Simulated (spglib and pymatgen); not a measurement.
Total pair distribution g(r) of the ideal crystal, all pairs weighted alike, broadened by a Gaussian of σ = 0.08 Å:

```
r (Å) | g(r)
      2.7 |  0.00
      2.8 |  0.02
      2.9 | ## 0.54
      3.0 | ################# 4.03
      3.1 | ############################## 7.24
      3.2 | ############# 3.21
      3.3 | ##### 1.09
      3.4 | ######### 2.22
      3.5 | ###### 1.35
      3.6 | # 0.17
      3.7 |  0.00
      3.8 |  0.01
      3.9 | # 0.14
      4.0 | ### 0.66
      4.1 | ### 0.68
      4.2 | ## 0.47
      4.3 | ####### 1.70
      4.4 | ######## 1.99
      4.5 | ## 0.52
      4.6 | # 0.19
      4.7 | ## 0.56
      4.8 | ## 0.40
      4.9 |  0.06
      5.0 |  0.00
      5.1 |  0.04
      5.2 | ### 0.67
      5.3 | ########### 2.54
      5.4 | ########## 2.50
      5.5 | ######## 1.95
      5.6 | ######### 2.20
      5.7 | ######## 1.91
      5.8 | ### 0.71
      5.9 |  0.08
      6.0 | # 0.34
```

Q: Pick the candidate that matches the pair distribution.
A) HoMgSn, I4/mmm (No. 139), a = b = 4.3674 Å, c = 15.7907 Å, α = β = γ = 90.00°
B) NdMgSn, I4/mmm (No. 139), a = b = 4.5023 Å, c = 16.2164 Å, α = β = γ = 90.00°
C) Mg2SnO4, Imma (No. 74), a = 6.0441 Å, b = 6.2228 Å, c = 8.6045 Å, α = β = γ = 90.00°

A: A, HoMgSn, I4/mmm (No. 139), a = b = 4.3674 Å, c = 15.7907 Å, α = β = γ = 90.00°

Other candidates: Mg2SnO4, DFT-relaxed, Materials Project mp-34022; NdMgSn, DFT-relaxed, Materials Project mp-1077034.

Structure: Materials Project mp-977388, relaxed with DFT. (spglib and pymatgen; tolerance 0.01 Å.)
